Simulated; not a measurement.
FH₅O₂Si₂, SMILES O[Si@H](O[SiH3])F.

The structure is a stationary point at B3LYP-D3(BJ)/def2-SVP. The structure was generated by enumeration; whether it is a known compound was not checked. Other conformers were not sampled.

Two levels are set side by side: PBE/def2-SVPD and CAM-B3LYP/def2-SVPD. Energy differences of separate SCF runs at the same geometry; the states with an electron removed or added have multiplicity 2 and 2. Differences are taken from unrounded values.

```tsv
quantity	CAM-B3LYP
vertical ionisation energy (eV)	11.55
vertical singlet–triplet gap (eV)	7.54
```

Q: What does PBE give, and how far is it from CAM-B3LYP? (Estimate from the structure and the level; the computed values follow.)

A: 
```
quantity                             PBE  PBE minus CAM-B3LYP
---------------------------------  -----  -------------------
vertical ionisation energy (eV)    10.63                -0.92
vertical singlet–triplet gap (eV)   6.61                -0.94
```
